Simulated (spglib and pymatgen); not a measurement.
Zr$_{4}$FeNi structure problem

A powder of Zr4FeNi is tetragonal.

Simulated powder pattern, Cu Kα, λ = 1.54184 Å (kinematic, ideal powder, no thermal factors, no anomalous dispersion; the 18 strongest lines at most, above 1 %, up to 2θ = 90°):

```csv
2θ (°),I/Imax (%)
32.59,13
35.49,100
38.37,24
40.02,13
43.50,39
44.99,31
60.04,21
61.77,4.0
62.43,22
65.52,4.5
68.03,7.3
68.27,5.7
71.61,20
81.49,10
83.60,7.2
85.34,5.1
85.56,9.0
89.74,5.3
```

Q: Assign Miller indices and find the cell.

A: Centring I, a = 6.372 Å, b = 6.372 Å, c = 5.495 Å, α = 90.00°, β = 90.00°, γ = 90.00°. Lines: 32.59° (002), 35.49° (211), 38.37° (112), 40.02° (220), 43.50° (202), 44.99° (310), 60.04° (213), 61.77° (330), 62.43° (411), 65.52° (420), 68.03° (402), 68.27° (004), 71.61° (332), 81.49° (413), 83.60° (521), 85.34° (512), 85.56° (314), 89.74° (530). The structure behind the pattern has space group I422 (No. 97); the lines alone need not fix it.

The structure is the DFT-relaxed one (GGA, GGA+U or r2SCAN) of Materials Project entry mp-1215366. Worked out with spglib and pymatgen to 0.01 Å.
